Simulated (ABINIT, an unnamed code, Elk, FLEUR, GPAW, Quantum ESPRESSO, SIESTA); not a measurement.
## Code comparison for CuCl (F-43m, 2 atoms in the cell)

Self-consistent single point.

```yaml
crystal:
  lattice:
    - [0.00000, 2.70500, 2.70500]
    - [2.70500, 0.00000, 2.70500]
    - [2.70500, 2.70500, 0.00000]
  atoms:
    - { symbol: Cu, position: [0.00000, 0.00000, 0.00000] }
    - { symbol: Cl, position: [0.25000, 0.25000, 0.25000] }
```

Shared settings, as the unnamed code writes them: kpoints.mp_grid.grid = 6 6 6; scf.occupations.method = fermi_dirac; scf.occupations.width = 0.05 eV. Potentials and cutoffs stand in the table.

```csv
code,model,pressure (GPa),gap on the mesh (eV),cutoff
FLEUR,"PBE, all-electron FLAPW (FLEUR), scalar-relativistic valence",–,0.538,Kmax 4 1/bohr
GPAW,"PBE, GPAW PAW datasets PBE (gpaw-data 1.0.1)",0.83,0.539,850 eV
Quantum ESPRESSO,"PBE, PseudoDojo standard norm-conserving (PBE) pseudopotentials",0.40,0.529,95 Ry
ABINIT,"PBE, PAW (JTH v2.0 PBE PAW)",0.30,0.531,30 Ha
Elk,"PBE, all-electron FP-LAPW, Elk's shipped species files, default APW+lo basis",–,0.520,default
SIESTA,"GGA PBE, numerical atomic orbitals DZP, PseudoDojo PBE standard norm-conserving potentials (rewritten from UPF to PSML)",1.33,1.181,grid 400 Ry
unnamed code,"PBE, default PAW files",0.34,0.540,default
```

A dash marks a value that a program does not give, or that is left out as unsure.

Gaps are read on the mesh.

The spread over the programs that give each value: pressure within 1.03 GPa; gap on the mesh within 0.661 eV.

SIESTA uses small atom-centred bases, whose incompleteness enters pressures, forces and empty levels differently from a plane-wave cutoff. FLEUR and Elk treat all electrons, but the usual bases taken here (sphere radii, linearisation, local orbitals, empty states) were not tested for convergence, so the values are no reference for the others. The unnamed code's pressure is given at a fixed set of plane waves, as the other plane-wave codes print theirs; with its correction for the finite basis it is 0.39 GPa. In the gap, SIESTA (by 0.646) lies more than 0.12 eV from the median of the plane-wave programs.

On the base mesh (9 9 9) the same programs gave: the unnamed code pressure 0.33 GPa, gap on the mesh 0.541 eV; Quantum ESPRESSO pressure 0.39 GPa, gap on the mesh 0.531 eV; ABINIT pressure 0.30 GPa, gap on the mesh 0.532 eV; GPAW pressure 0.82 GPa, gap on the mesh 0.540 eV; Elk gap on the mesh 0.521 eV; FLEUR gap on the mesh 0.539 eV; SIESTA pressure 1.33 GPa, gap on the mesh 1.182 eV.

The starting cell has typed, rounded lattice constants, without a prior relaxation at this level.

Left out of this page: CP2K (on another mesh).

Keys are those of the unnamed code.
